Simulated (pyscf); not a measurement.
Thermochemistry of product channels of HO–SiH₂–Cl + hydroxyl (OH•) on the doublet surface, in kcal/mol, from ωB97M-D3(BJ)/def2-TZVP energies (ideal gas, 1 atm, RRHO with modes under 100 cm⁻¹ raised to 100, one conformer, R ln 2 for rigid chiral ones). Single points on ωB97X-D3(BJ)/def2-SVP structures (PySCF, gas phase).

| products | ΔE | ΔH(298 K) | ΔG(600 K) | ΔG(1200 K) |
|---|---|---|---|---|
| HO–SiH(OH)–Cl + H atom (H•) | -38.2 | -39.5 | -35.1 | -32.5 |
| HO–Si•(OH)–Cl + hydrogen (H₂) | -44.7 | -45.3 | -43.7 | -43.5 |

These are energies of the channels, which say nothing of barriers. Left out: orbital degeneracy and the spin-orbit lowering of OH.
